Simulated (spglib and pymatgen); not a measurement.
ScMnO3 structure problem

Space group P6₃cm (No. 185); a = 5.857 Å, b = 5.857 Å, c = 11.182 Å, α = 90.00°, β = 90.00°, γ = 120.00°

| atom | site | symmetry | x | y | z |
|---|---|---|---|---|---|
| Sc | 2a | 3.m | 0.0000 | 0.0000 | 0.2753 |
| Sc | 4b | 3.. | 0.3333 | 0.6667 | 0.2302 |
| Mn | 6c | ..m | 0.3332 | 0.3332 | 0.5001 |
| O | 4b | 3.. | 0.3333 | 0.6667 | 0.0255 |
| O | 2a | 3.m | 0.0000 | 0.0000 | 0.4694 |
| O | 6c | ..m | 0.3652 | 0.3652 | 0.3331 |
| O | 6c | ..m | 0.3025 | 0.3025 | 0.6682 |

Primitive lattice vectors (Å):
```
 5.8575   0.0000   0.0000
-2.9287   5.0727   0.0000
 0.0000   0.0000  11.1823
```

Question: Give the reciprocal lattice vectors (with 2π) and the volume of the Brillouin zone.

Answer: rows in 1/Å:
```
1.0727  0.6193  0.0000
0.0000  1.2386  0.0000
0.0000  0.0000  0.5619
```

Zone volume 0.7466 Å⁻³.

Question: How many irreducible k-points remain of a Γ-centred 12×12×4 mesh, with time reversal?

Answer: 57 of 576.

Question: Give a standard band path and its points in this reciprocal basis.

Answer: Several could match; the one computed here: the path of Hinuma et al. (seekpath, lattice type hP2): Γ–M, M–K, K–Γ, Γ–A, A–L, L–H, H–A, L–M, H–K.

| point | k1 | k2 | k3 |
|---|---|---|---|
| Γ | 0.0000 | 0.0000 | 0.0000 |
| M | 0.5000 | 0.0000 | 0.0000 |
| K | 0.3333 | 0.3333 | 0.0000 |
| A | 0.0000 | 0.0000 | 0.5000 |
| L | 0.5000 | 0.0000 | 0.5000 |
| H | 0.3333 | 0.3333 | 0.5000 |

The structure is the DFT-relaxed one (GGA, GGA+U or r2SCAN) of Materials Project entry mp-18954. (spglib and pymatgen; tolerance 0.01 Å.)
